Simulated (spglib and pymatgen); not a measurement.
Zr(GaFe)₆: orthorhombic, a = 4.9901 Å, b = 8.4245 Å, c = 8.5973 Å, α = 90.00°, β = 90.00°, γ = 90.00°.

**Question.** Give the spacings of the planes (0 -1 3) and (1 3 -1) and the angle between them.

**Answer.** d(0 -1 3) = 2.713 Å, d(1 3 -1) = 2.354 Å, angle between normals 121.9°; both lie in the zone [-8 3 1].

**Question.** Compute d for (-1 -1 2) and (230) and their interplanar angle.

**Answer.** d(-1 -1 2) = 3.038 Å, d(230) = 1.865 Å, angle between normals 134.0°; both lie in the zone [-6 4 -1].

**Question.** Compute d for (110) and (-1 1 0) and their interplanar angle.

**Answer.** d(110) = 4.293 Å, d(-1 1 0) = 4.293 Å, angle between normals 118.7°; both lie in the zone [001].

Structure: Materials Project mp-1103910, relaxed with DFT. Analysis: spglib and pymatgen, 0.01 Å.
